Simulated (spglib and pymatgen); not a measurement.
```cif
data_Br24Cs8Hg4Tl4
_chemical_formula_sum 'Cs8 Tl4 Hg4 Br24'
_space_group_name_H-M_alt 'Fm-3m'
_space_group_IT_number 225
_space_group_name_Hall '-F 4 2 3'
_cell_length_a 11.53849
_cell_length_b 11.53849
_cell_length_c 11.53849
_cell_angle_alpha 90.000
_cell_angle_beta 90.000
_cell_angle_gamma 90.000
loop_
_atom_site_label
_atom_site_type_symbol
_atom_site_symmetry_multiplicity
_atom_site_Wyckoff_symbol
_atom_site_fract_x
_atom_site_fract_y
_atom_site_fract_z
_atom_site_occupancy
Cs1 Cs 8 c 0.25000 0.25000 0.25000 1
Tl1 Tl 4 a 0.00000 0.00000 0.00000 1
Hg1 Hg 4 b 0.50000 0.50000 0.50000 1
Br1 Br 24 e 0.00000 0.00000 0.25430 1
```

### Question
How many optical modes are there at Γ, of which symmetry, and which show in IR and Raman spectra?

### Answer
Point group m-3m, 10 atoms in the primitive cell, 30 modes. Γ = A1g + Eg + T1g + 2T2g + 5T1u + T2u. Acoustic: T1u. IR active: 4T1u. Raman active: A1g + Eg + 2T2g. Silent: T1g + T2u. (Labels as in phonopy's character tables, standard setting.)

Coordinates from mp-1112900 of the Materials Project (computed, not measured). (spglib and pymatgen; tolerance 0.01 Å.)
